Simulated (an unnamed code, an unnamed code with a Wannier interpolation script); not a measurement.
**TeMoO (2H monolayer (Janus)): quasiparticle bands by Wannier interpolation**

Aim: the G0W0 bands of TeMoO (2H monolayer (Janus)) along the symmetry lines, with the gap off the mesh.

Main program and level: unnamed code; PBEsol, Wannier functions and G0W0, plane waves, PAW.

## Step 1: Starting point

The cell holds 3 atoms: 1 Mo, 1 O and 1 Te. Its edges and angles: a = 3.150 Å, b = 3.150 Å, c = 29.200 Å, α = 90.0°, β = 90.0°, γ = 120.0°. Vacuum lies along c.

The structure was relaxed with PBEsol. The structure was generated from a model, not taken from a measurement. The runs that relaxed it are not among those shown. Spin-orbit coupling is left out unless a step names it. The default PAW set here is soft_2. Its files were made with PBE. The Coulomb interaction is cut off across the vacuum.

## Step 2: PBEsol bands

The cheap functional maps the bands first; the places of the edges decide which points the dearer methods must see.

This step: DFT, PBEsol, plane waves, PAW.

input.yaml reads:

```yaml
crystal:
  lattice:
    - [3.1503785292, 0.0, 0.0]
    - [-1.5751892646, 2.7283078378, 0.0]
    - [0.0, 0.0, 29.2]
  atoms:
    - { symbol: Mo, position: [0.3333333333, 0.6666666667, 0.5158333136] }
    - { symbol: O, position: [0.6666666667, 0.3333333333, 0.5513428105] }
    - { symbol: Te, position: [0.6666666667, 0.3333333333, 0.4486571895] }
  periodic: [true, true, false]
kpoints:
  mp_grid: { grid: [12, 12, 1] }
  band_path:
    path:
      - [0, 0, 0]
      - [0.5, 0, 0]
      - [0.3333333333333, 0.3333333333333, 0]
      - [0, 0, 0]
    npoints: 10
hamiltonian:
  xc: pbesol
scf:
  occupations: { method: fermi_dirac, width: 0.02 }
  n_extra_bands: 123
output:
  eigenvalues: true
  fatbands: true
  write_density: true
  write_potential: true
  elf: true
  volumetric_format: npy
```

Run with:

```console
> dft run input.yaml --threads 8 --pin off --max-ram 18432MiB --backend cpu --events-out ev --progress --plain --runs-dir out
```

Numbers of over 12 decimals in the logs are rounded to 6 here.

Output:

```text
scf.n_extra_bands = 123 over 18 filled bands (N_el = 36.0): the run solves 141 bands
Engine: dft, aarch64-unknown-linux-gnu
Pseudopotentials: kind: paw
Pseudopotential: Mo, paw, valence charge 14, recommended cutoff 420 eV (normal), Mo.paw
Pseudopotential: O, paw, valence charge 6, recommended cutoff 420 eV (normal), O.paw
Pseudopotential: Te, paw, valence charge 16, recommended cutoff 420 eV (normal), Te.paw
Functional definition: PBEsol
  exchange = pbesol_x
  correlation = pbesol_c
Crystal: 3 atoms, lattice volume = 250.980 Å³
Basis set: ecut = 420 eV, 4837 PW (Γ)
Bands: 141, of which v1, the nominal top of the filled ones, is band 18 counted from 1 (17 counted from 0)
Symmetry: 6 space group operations
Space group: P3m1 (ITA 156), of the structure as read, at distance tolerance 6.3e-5 Å
k-points: 19 of 144 (time reversal used)
Non-local potential: Mo, projectors of the file, l = 0: 3, l = 1: 2, l = 2: 2, l = 3: 1
Non-local potential: O, projectors of the file, l = 0: 2, l = 1: 2, l = 2: 1
Non-local potential: Te, projectors of the file, l = 0: 2, l = 1: 2, l = 2: 2, l = 3: 2
PAW form: soft (Blöchl's): semilocal exchange-correlation on the pseudo side does not see the compensation charge
PAW frozen core: Mo, regenerated for the run's functional, and the local potential with it (the file was generated under x = pbe(κ = 0.804, μ = 0.219515), c = pbe(β = 0.066725))
PAW frozen core: O, regenerated for the run's functional, and the local potential with it (the file was generated under x = pbe(κ = 0.804, μ = 0.219515), c = pbe(β = 0.066725))
PAW frozen core: Te, regenerated for the run's functional, and the local potential with it (the file was generated under x = pbe(κ = 0.804, μ = 0.219515), c = pbe(β = 0.066725))
PAW one-centre angular grid: Mo, 590 points (default); XC on 64 Gauss nodes
PAW one-centre angular grid: O, 110 points (default); XC on 64 Gauss nodes
PAW one-centre angular grid: Te, 590 points (default); XC on 64 Gauss nodes
Initial density: superposition of atomic densities (neutral atoms: chi_scale 0, normalization atom), corrected by the library's trained network
Initial wavefunctions: pseudopotential atomic-orbital guess
Functional: x = pbesol(κ = 0.804, μ = 0.123457), c = pbesol(β = 0.046)
SCF iter   1: F=—  HF=-12359.623714 eV  |F-HF|=—  |Δ(HF+E_count)|=         —  Δρ=6.43e-3  dr2=1.09e-1  ethr=1.77e-3  ⟨swp⟩=8.1  Hψ=17518  notcnv=0  defer=1631
preconditioner: auto → Resta (q_TF=auto, 1.974 Å⁻¹)  ε∞=1.1  [insulator: Δε(μ)=0.282 eV  Ē_g=31.149 eV  σ=0.020 eV  W_gap=1.00  n_scr=18 (ndim 8)  ℏωp=9.9 eV  f_vac=0.775  D(μ)=0.00/eV (n_scr^D=0)  ε∞_Penn≈1.1  vacuum switching on, ρ_ref=7.0e-2 e/Å³]
SCF iter   2: F=—  HF=-12359.651157 eV  |F-HF|=—  |Δ(HF+E_count)|=   2.74e-2  Δρ=5.83e-3  dr2=6.41e-1  ethr=3.03e-4  ⟨swp⟩=3.5  Hψ=3521  notcnv=0  defer=2227  recentre
SCF iter   3: F=—  HF=-12359.618112 eV  |F-HF|=—  |Δ(HF+E_count)|=   3.30e-2  Δρ=5.21e-3  dr2=2.11e-1  ethr=3.03e-4  ⟨swp⟩=3.9  Hψ=886  notcnv=0  defer=2227
SCF iter   4: F=—  HF=-12359.600683 eV  |F-HF|=—  |Δ(HF+E_count)|=   1.74e-2  Δρ=1.71e-3  dr2=4.43e-3  ethr=3.03e-4  ⟨swp⟩=2.0  Hψ=3192  notcnv=0  defer=2229
SCF iter   5: F=—  HF=-12359.600678 eV  |F-HF|=—  |Δ(HF+E_count)|=   5.16e-6  Δρ=8.49e-4  dr2=7.45e-4  ethr=1.23e-5  ⟨swp⟩=3.5  Hψ=1037  notcnv=0  defer=2230
SCF iter   6: F=—  HF=-12359.600844 eV  |F-HF|=—  |Δ(HF+E_count)|=   1.66e-4  Δρ=3.30e-4  dr2=9.33e-5  ethr=2.07e-6  ⟨swp⟩=3.4  Hψ=1015  notcnv=0  defer=2230
SCF iter   7: F=—  HF=-12359.600800 eV  |F-HF|=—  |Δ(HF+E_count)|=   4.43e-5  Δρ=5.45e-5  dr2=6.15e-6  ethr=2.59e-7  ⟨swp⟩=2.8  Hψ=2402  notcnv=0  defer=2230
SCF iter   8: F=—  HF=-12359.600802 eV  |F-HF|=—  |Δ(HF+E_count)|=   2.36e-6  Δρ=1.60e-5  dr2=4.09e-7  ethr=1.71e-8  ⟨swp⟩=3.1  Hψ=852  notcnv=0  defer=2230
SCF iter   9: F=-12359.600802 eV  HF=-12359.600802 eV  |F-HF|=9.64e-9  |Δ(HF+E_count)|=   1.52e-7  Δρ=3.70e-6  dr2=2.76e-8  ethr=2.78e-10  ⟨swp⟩=30.7  Hψ=44875  notcnv=0
SCF 1 converged in 9 iterations: F = -12359.600802 eV  dr2 = 2.76e-8
[...]
NSCF: frozen V_eff on 31 k-points
WARN: The output density's exchange-correlation potential varies sharply where the density is thin. Do not read a vacuum level from v_tot or v_xc, or from such a field of the output density. On a cell that repeats whose density bears no net charge and no dipole along the vacuum's axis use v_es (v_loc + v_h of the components); under efield.dipole_correction with no amplitude use v_es + v_field, which holds any externa [...]
SCF converged after 9 iterations
Free energy (F): -12359.600802 eV
Harris-Foulkes:  -12359.600802 eV  (|F-HF|=9.64e-9)
Internal energy: -12359.600786 eV  (E = F + TS)
E sigma→0 (E₀):  -12359.600794 eV
Entropy (-TS):   -0.000016 eV (-0.005 meV/atom)
Fermi energy:    -4.556257 eV
--- Per-component energies (eV) ---
  E_band       = -1006.651729
  E_kinetic    = 797.134544
  E_local      = -81669.208629  (includes V_loc(G=0)·N_el)
  E_nonlocal   = -115.075717
  E_hartree    = 40483.696436
  E_xc         = -379.135974
  E_vxc        = -426.742829  (∫ρ·V_xc dr)
  E_paw        = -7880.273047  (= ΣΔE_a)
  E_vpaw       = -560.160643  (= ΣTr[D̂ρ^β])
  E_aug_tail   = 0.002261  (compensation charges beyond the density's cutoff)
  E_ewald      = 36402.639936
  E_core_change = 0.619402  (= ΣΔE_core)
  E_smearing   = -0.000016  (= −TS)
  E_closure    = 0.000000  (closes the sum)
  Σ components = -12359.600802   (vs F -12359.600802, Δ=0.00e0)
--- Band table (eV; the first three rows and the last of 19) ---
  k-point 0: bands = [... 14 lower, -9.1583, -6.0696, -6.0696, -4.6698, -2.8080 (-2.8079°), -2.8080 (-2.8079°), -2.1092 (-2.1099°), -0.9435, ... 119 higher]
  k-point 1: bands = [... 14 lower, -9.0233, -6.3017, -6.1473, -4.7655, -2.8592 (-2.8592°), -2.7325 (-2.7325°), -1.9964 (-1.9969°), -1.5631 (-1.5635°), ... 119 higher]
  k-point 2: bands = [... 14 lower, -8.7343, -7.0292, -6.2956, -5.1258, -3.2010, -2.6653 (-2.6653°), -2.5181 (-2.5181°), -1.5453 (-1.5459°), ... 119 higher]
  k-point 18: bands = [... 14 lower, -9.5381, -9.1115, -7.5339, -6.1669, -4.4206, -3.4245, -2.0795, -1.6226, ... 119 higher]
  ° read free of the cell's end (the report's vacuum.weakly_bound_levels)
```

Run time: 76 s. Hardware: 8 threads of Arm Neoverse N1, shared host; peak memory 2.1 GiB.

This step gave:

```yaml
filled_bands: 18
gap: 0.2492 eV
valence_top_at: Γ
conduction_bottom_at: K
least_direct_gap: 1.264 eV
```

The gap is indirect, with the least direct gap 1.01 eV higher.

Electrostatic potential energy in the ca plane at fractional y = 0.333, with atoms of O and Te within 0.2 Å of it. With pseudopotentials it is smooth inside the atoms' cores, unlike the true potential.

Ten even steps from '0' (-27 eV) to '9' (1 eV), each cell a mean:
```
99999999999988887412115666655899999999999999
99999999999988886169932677300399999999999999
99999999999988885189951677100189999999999999
99999999999988886159823677300499999999999999
99999999999988887411025655667899999999999999
99999999999988888765566522468999999999999999
99999999999988888877776410368999999999999999
99999999999988888754466533478999999999999999
```
Columns run along c (16.0 Å, from fractional 0.21 to 0.76 of the cell; values clipped at the 3rd and 97th percentile), rows up along a (3.2 Å). Atoms in or near the plane, at fractional coordinates: O at (0.55, 0.67), Te at (0.45, 0.67).

ELF in the ca plane at fractional y = 0.333, with atoms of O and Te within 0.2 Å of it. It is the smooth field of the valence electrons, not physical close to the nuclei.

Values, 5 rows by 16 columns, each cell a mean:
```
0.00 0.00 0.01 0.27 0.72 0.39 0.45 0.23 0.63 0.64 0.11 0.00 0.00 0.00 0.00 0.00
0.00 0.00 0.02 0.43 0.76 0.14 0.28 0.28 0.62 0.78 0.20 0.01 0.00 0.00 0.00 0.00
0.00 0.00 0.01 0.27 0.71 0.38 0.44 0.24 0.63 0.64 0.12 0.00 0.00 0.00 0.00 0.00
0.00 0.00 0.00 0.04 0.28 0.42 0.38 0.27 0.21 0.14 0.01 0.00 0.00 0.00 0.00 0.00
0.00 0.00 0.00 0.04 0.27 0.42 0.38 0.26 0.19 0.12 0.01 0.00 0.00 0.00 0.00 0.00
```
Columns run along c (16.0 Å, from fractional 0.26 to 0.81 of the cell), rows up along a (3.2 Å). Atoms in or near the plane, at fractional coordinates: O at (0.55, 0.67), Te at (0.45, 0.67).

## Step 3: Wannier functions (Mo:4d O:2p Te:5p) on 24×24×1

Localised functions give a small Hamiltonian that interpolates between mesh points at no cost.

This step: maximally localised Wannier functions, PBEsol, plane waves, PAW.

input.yaml, the sections that differ from step 2:

```yaml
kpoints:
  mp_grid: { grid: [12, 12, 1] }
scf:
  occupations: { method: fixed }
  n_extra_bands: 123
output:
  wannier:
    kmesh: [24, 24, 1]
    projections:
      - { species: Mo, l: d, shell: 4 }
      - { species: O, l: p, shell: 2 }
      - { species: Te, l: p, shell: 5 }
    minimise: true
    write_hr: true
    seedname: w
    conv_tol: 1.0e-07
    max_iter: 4000
    disentanglement:
      window: [-12.58, 0.88]
      frozen_window: [-12.58, -2.12]
      conv_tol: 1.0e-08
# crystal, hamiltonian: as in step 2
```

Output:

```text
[...]
Crystal: 3 atoms, lattice volume = 250.980 Å³
Basis set: ecut = 420 eV, 4837 PW (Γ)
Bands: 141, of which v1, the nominal top of the filled ones, is band 18 counted from 1 (17 counted from 0)
Symmetry: 6 space group operations
[...]
k-points: 19 of 144 (time reversal used)
[...]
SCF iter   1: F=—  HF=-12359.623812 eV  |F-HF|=—  |Δ(HF+E_count)|=         —  Δρ=6.43e-3  dr2=1.09e-1  ethr=1.77e-3  ⟨swp⟩=5.5  Hψ=9640  notcnv=0  defer=2299
[...]
SCF iter   9: F=-12359.600800 eV  HF=-12359.600800 eV  |F-HF|=2.58e-10  |Δ(HF+E_count)|=   2.30e-7  Δρ=4.11e-6  dr2=2.49e-8  ethr=2.78e-10  ⟨swp⟩=31.9  Hψ=49723  notcnv=0
SCF 1 converged in 9 iterations: F = -12359.600800 eV  dr2 = 2.49e-8
[...]
NSCF: frozen V_eff on 63 k-points
the Wannier pass solved 63 of the 576 points of its mesh, and has the states at the others by symmetry: states obtained by the crystal's operations at points that were solved too leave a residual of 5.21e-13 eV (read by the count's bands and the next), within 5.56e-6 eV
SCF converged after 9 iterations
Free energy (F): -12359.600800 eV
[...]
Internal energy: -12359.600800 eV  (E = F + TS)
E sigma→0 (E₀):  -12359.600800 eV
Fermi energy:    -4.669771 eV
[...]
--- Band table (eV; the first three rows and the last of 19) ---
  k-point 0: bands = [... 14 lower, -9.1583, -6.0697, -6.0697, -4.6698, -2.8080 (-2.8079°), -2.8080 (-2.8079°), -2.1093 (-2.1099°), -0.9435, ... 119 higher]
  k-point 1: bands = [... 14 lower, -9.0233, -6.3017, -6.1473, -4.7654, -2.8592 (-2.8592°), -2.7325 (-2.7325°), -1.9964 (-1.9969°), -1.5631 (-1.5635°), ... 119 higher]
  k-point 2: bands = [... 14 lower, -8.7343, -7.0292, -6.2957, -5.1258, -3.2010, -2.6653 (-2.6653°), -2.5181 (-2.5181°), -1.5453 (-1.5459°), ... 119 higher]
  k-point 18: bands = [... 14 lower, -9.5381, -9.1115, -7.5339, -6.1669, -4.4207, -3.4246, -2.0795, -1.6226, ... 119 higher]
  ° read free of the cell's end (the report's vacuum.weakly_bound_levels)
Wannier search: line search 1 of at most 4000: gauge-dependent spread (as the search counts it) 1.4117222 Å², largest recent change 5.2e-1 Å² and fall left 1.5e-4 Å² against conv_tol 1.0e-7 Å², 0 stops escaped
```

Elapsed: 2.4 min, on 8 threads; peak memory 7.2 GiB; 18 min of CPU time.

w.win, one line in 2:

```text
! dft wannier90 interface
! states of the run's bands (counted from 1): 1-26
num_wann  = 11
conv_tol = 1e-7
dis_win_min = -12.58
dis_froz_min = -12.58
dis_num_iter = 10000
guiding_centres = true
write_hr = true
begin unit_cell_cart
        3.150378529185996                      0.0                      0.0
                      0.0                      0.0                     29.2

Mo        0.3333333333333333       0.6666666666666666             0.5158333136
Te        0.6666666666666666       0.3333333333333333             0.4486571895
```

Numbers from this step:

```yaml
gauge_invariant_spread: 19.31 Å²
diagonal_spread: 0.06067 Å²
off_diagonal_spread: 1.314 Å²
total_spread: 20.69 Å²
least_projectability: 0.4826
localisation_steps: 59
disentanglement_steps: 78
r_m_s_interpolation_error: 3.56e-4 eV
r_m_s_error_near_the_gap: 4.88e-4 eV
```

Near the gap the model misses directly solved bands by 0.5 meV r.m.s. and by 3 meV at most in the window tested. This tests the starting bands, not the corrections carried with them.

Wannier functions, by row:

```
function   x (Å)  y (Å)  z (Å)  spread (Å²)  nearest atom  distance (Å)
       1   0.127  1.883  14.96        1.577           Mo1         0.173
       2  -0.038  1.764  14.87        2.043           Mo1           0.2
       3   0.029  1.879  14.87        2.043           Mo1           0.2
       4   0.008  1.677  14.96        1.576           Mo1         0.173
       5  -0.126  1.892  14.96        1.587           Mo1          0.18
       6   1.569  0.913  16.13        0.859            O2         0.035
       7   1.588  0.924  16.04        0.931            O2         0.061
       8   1.569  0.891  16.04        0.931            O2         0.061
       9   1.477  0.852  13.03        3.047           Te3         0.137
      10   1.673  0.853  13.03        3.046           Te3         0.136
      11   1.576  1.023  13.03        3.047           Te3         0.137
```

Frozen up to 2.55 eV; above it the model need not follow the bands. The electronic bands at the labelled points (eV, zero at the valence-band top):

```
  point  band 15  band 16  band 17  band 18  band 19  band 20  band 21  band 22
      Γ    -4.49    -1.40    -1.40     0.00     1.86     1.86     3.87     3.87
halfway    -3.91    -3.43    -1.70    -0.98     0.74     1.82     2.25     3.24
      M    -4.78    -3.16    -1.52    -1.15     0.37     1.44     2.27     3.28
halfway    -4.65    -3.46    -3.00    -1.04     0.30     1.38     2.47     2.59
      K    -4.87    -4.44    -2.86    -1.50     0.25     1.25     2.59     3.05
halfway    -3.80    -3.42    -2.60    -0.94     0.64     1.46     2.16     2.82
      Γ    -4.49    -1.40    -1.40     0.00     1.86     1.86     3.87     3.87
```

The same for Kohn-Sham, solved directly:

```
point  band 15  band 16  band 17  band 18  band 19  band 20  band 21  band 22
    Γ    -4.49    -1.40    -1.40     0.00     1.86     1.86     2.56     3.73
    M    -4.78    -3.16    -1.52    -1.15     0.37     1.44     2.27     3.28
    K    -4.87    -4.44    -2.86    -1.50     0.25     1.25     2.59     3.05
    Γ    -4.49    -1.40    -1.40     0.00     1.86     1.86     2.56     3.73
```

## Step 4: G0W0 at every point of the mesh: 12×12×1 mesh, 407 empty bands, screening to 80 eV

Now the one-shot GW correction: screening in the RPA, then the self-energy of the levels asked for.

This step: G0W0 on PBEsol, plane waves, PAW.

input.yaml, the sections that differ from step 3:

```yaml
scf:
  occupations: { method: fixed }
gw:
  n_empty_bands: 407
  ecut_chi: 80.0
  qp_bands: [v7, c4]
  screening: { model: contour_deformation }
# crystal, kpoints, hamiltonian: as in step 3
# output: removed
```

Output:

```text
[...]
Crystal: 3 atoms, lattice volume = 250.980 Å³
Basis set: ecut = 420 eV, 4837 PW (Γ)
Bands: 22, of which v1, the nominal top of the filled ones, is band 18 counted from 1 (17 counted from 0)
Symmetry: 6 space group operations
[...]
k-points: 19 of 144 (time reversal used)
[...]
SCF iter   1: F=—  HF=-12359.622522 eV  |F-HF|=—  |Δ(HF+E_count)|=         —  Δρ=6.42e-3  dr2=1.07e-1  ethr=1.77e-3  ⟨swp⟩=7.7  Hψ=2541  notcnv=0  defer=38
[...]
SCF iter  10: F=-12359.600800 eV  HF=-12359.600800 eV  |F-HF|=1.53e-8  |Δ(HF+E_count)|=   8.84e-8  Δρ=2.29e-6  dr2=2.50e-8  ethr=2.78e-10  ⟨swp⟩=12.7  Hψ=2194  notcnv=0
SCF 1 converged in 10 iterations: F = -12359.600800 eV  dr2 = 2.50e-8
[...]
G₀W₀ screening: q 1/19
[... further progress lines ...]
SCF converged after 10 iterations
Free energy (F): -12359.600800 eV
[...]
Internal energy: -12359.600800 eV  (E = F + TS)
E sigma→0 (E₀):  -12359.600800 eV
Fermi energy:    -4.669978 eV
[...]
--- Band table (eV; the first three rows and the last of 19) ---
  k-point 0: bands = [... 14 lower, -9.1584, -6.0699, -6.0699, -4.6700, -2.8082 (-2.8081°), -2.8082 (-2.8081°), -2.1091, -0.9428]
  k-point 1: bands = [... 14 lower, -9.0234, -6.3019, -6.1475, -4.7656, -2.8594 (-2.8594°), -2.7327 (-2.7327°), -1.9963, -1.5633]
  k-point 2: bands = [... 14 lower, -8.7345, -7.0294, -6.2959, -5.1260, -3.2012, -2.6655 (-2.6655°), -2.5184, -1.5451]
  k-point 18: bands = [... 14 lower, -9.5382, -9.1117, -7.5341, -6.1671, -4.4209, -3.4248, -2.0797, -1.6229]
  ° read free of the cell's end (the report's vacuum.weakly_bound_levels)
--- G₀W₀: contour deformation, 8 samples at zero and on the imaginary axis and 6 off it, 144 q-points, 407 empty bands' worth ---
  eigenvalues of the whole cell's RPA ε∞ on this k-mesh (on a slab, of 1 + 4πα/V) = 1.1623, 5.0866, 5.0866; static W/v taken at q = 0 is 0.422155
  bands read: the sum over 425 bands ends inside a degenerate multiplet in 1 slot, whose members it reads at an even weight; the widest, k=0: bands 425 to 426 (counted from 1) at 1/2 each
    ik  band        ε_KS         Σx   Σc(E_QP)       V_xc       Z   E_QP_lin       E_QP  E_QP is
     0    12    -11.4087   -20.7037     4.8296   -15.7110  0.6457   -11.5719   -11.5718  root
     0    13    -10.1389   -24.4917     4.8023   -19.7875  0.6119   -10.0417   -10.0408  root
     0    14    -10.1389   -24.4917     4.8023   -19.7875  0.6119   -10.0417   -10.0408  root
     0    15     -9.1584   -19.0060     3.3372   -15.4211  0.6698    -9.4061    -9.4061  root
     0    16     -6.0699   -20.7280     0.8953   -20.0217  0.6839    -5.8818    -5.8808  root
     0    17     -6.0699   -20.7280     0.8953   -20.0217  0.6839    -5.8818    -5.8808  root
     0    18     -4.6700   -20.6409     1.1465   -19.6093  0.6770    -4.5552    -4.5550  root
     0    19     -2.8082   -16.6239    -4.1603   -21.5410  0.6819    -2.0109    -2.0513  root
     0    20     -2.8082   -16.6239    -4.1603   -21.5410  0.6819    -2.0109    -2.0513  root
     0    21     -2.1091    -3.1742    -2.5525    -5.7954  0.8011    -2.0402    -2.0405  root
     0    22     -0.9428    -2.2747    -1.5893    -3.8034  0.8654    -1.0032    -1.0034  root
     1    12    -11.3203   -20.6733     4.7564   -15.7530  0.6469   -11.4852   -11.4842  root
     1    13    -10.2445   -24.2048     4.8577   -19.4279  0.6153   -10.1628   -10.1636  root
     1    14    -10.0885   -24.5494     4.8056   -19.8370  0.6209    -9.9963    -9.9954  root
[...]
18    18     -6.1671   -18.7463     0.7124   -18.1592  0.6861    -6.0422    -6.0418  root
    18    19     -4.4209   -15.4615    -4.0011   -20.1460  0.6741    -3.7054    -3.7376  root
    18    20     -3.4248   -15.1260    -3.7926   -19.6080  0.6862    -2.7164    -2.7353  root
    18    21     -2.0797   -16.8416    -5.1528   -22.7276  0.6368    -1.3440    -1.3465  root
    18    22     -1.6229   -14.7296    -5.2582   -20.6635  0.6776    -0.9052    -0.9471  root
```

Elapsed: 60 min, on 8 threads; peak memory 5.9 GiB; 7.4 h of CPU time.

This step gave:

```yaml
bands_summed: 425
plane_waves_in_the_screening_matrix: 391
q_points_in_the_mesh: 144
g0w0_gap_on_the_mesh: 0.8174 eV
k_of_the_valence_top: 0, 0, 0
k_of_the_conduction_bottom: 0.3333, 0.3333, 0
starting_gap_on_the_mesh: 0.2491 eV
z_at_the_valence_top: 0.6770
z_at_the_conduction_bottom: 0.6741
least_direct_g0w0_gap_on_the_computed_points: 1.879 eV
```

The gap on the mesh goes from 0.25 eV to 0.82 eV, a correction of +0.57 eV. Between the two edge states, bare exchange in place of the xc potential would open the gap by 5.72 eV, and correlation takes back 5.15 eV.

(Continued in part 2 of 2.)

[Paths, hosts, dates, memory and timing lines, banners, echoed tables and standing remarks are left out of the program output.]

[Logs are printed without paths, hosts, clocks, repeated set-up lines and the standing remarks that a program may print on its own settings, such as how far it seeks lower states.]

[Runs of the session that timed out or met a known fault of the program may be left out.]

[Hosts, paths, dates, database ids (printed as entryN), source tags and the programs' standing remarks are cut or masked in the printed files.]
